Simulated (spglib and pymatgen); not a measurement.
Space group P-62m (No. 189); a = b = 7.654 Å, c = 5.721 Å, α = β = 90.00°, γ = 120.00°

```csv
atom,site,symmetry,x,y,z
Ca,3g,m2m,0.3574,0.3574,0.5000
Ca,3f,m2m,0.0000,0.3082,0.0000
P,4h,3..,0.3333,0.6667,0.2004
P,2e,3.m,0.0000,0.0000,0.3047
```

Question: List all atoms of the conventional cell.

Answer: 12 atoms, in fractional coordinates:

```csv
atom,x,y,z
Ca,0.0000,0.6426,0.5000
Ca,0.3574,0.3574,0.5000
Ca,0.6426,0.0000,0.5000
Ca,0.0000,0.3082,0.0000
Ca,0.3082,0.0000,0.0000
Ca,0.6918,0.6918,0.0000
P,0.3333,0.6667,0.2004
P,0.3333,0.6667,0.7996
P,0.6667,0.3333,0.2004
P,0.6667,0.3333,0.7996
P,0.0000,0.0000,0.3047
P,0.0000,0.0000,0.6953
```

The structure is the DFT-relaxed one (GGA, GGA+U or r2SCAN) of Materials Project entry mp-1345. (spglib and pymatgen; tolerance 0.01 Å.)
